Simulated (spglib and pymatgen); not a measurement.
```cif
data_F12Rb6Y2
_chemical_formula_sum 'Rb6 Y2 F12'
_space_group_name_H-M_alt 'I4/mmm'
_space_group_IT_number 139
_space_group_name_Hall '-I 4 2'
_cell_length_a 7.17424
_cell_length_b 7.17424
_cell_length_c 9.64620
_cell_angle_alpha 90.000
_cell_angle_beta 90.000
_cell_angle_gamma 90.000
loop_
_atom_site_label
_atom_site_type_symbol
_atom_site_symmetry_multiplicity
_atom_site_Wyckoff_symbol
_atom_site_fract_x
_atom_site_fract_y
_atom_site_fract_z
_atom_site_occupancy
Rb1 Rb 4 d 0.00000 0.50000 0.25000 1
Rb2 Rb 2 b 0.00000 0.00000 0.50000 1
Y1 Y 2 a 0.00000 0.00000 0.00000 1
F1 F 8 i 0.00000 0.30387 0.00000 1
F2 F 4 e 0.00000 0.00000 0.23038 1
```

**Question.** What layers does a cut along (110) meet, and what is the surface unit cell?

**Answer.** Surface mesh 7.000 Å × 7.000 Å, angle 92.9°, area 48.93 Å². The stacking repeats (up to a lateral shift) every 5.073 Å. Layers (atoms within 0.1 Å grouped), per mesh:

| layer | height (Å) | atoms | formal charge | gap to next (Å) |
|---|---|---|---|---|
| 1 | 0.00 | F2 | -2 | 0.99 |
| 2 | 0.99 | Rb2 | +2 | 0.99 |
| 3 | 1.99 | F2 | -2 | 1.54 |
| 4 | 3.53 | F2 Rb Y | +2 | 1.54 |

With formal charges Rb +1, Y +3, F -1: every repeat unit of whole layers carries a dipole, Tasker type III (polar); the ideal cut needs charge compensation.

Structure: Materials Project mp-7617, relaxed with DFT. Worked out with spglib and pymatgen to 0.01 Å.
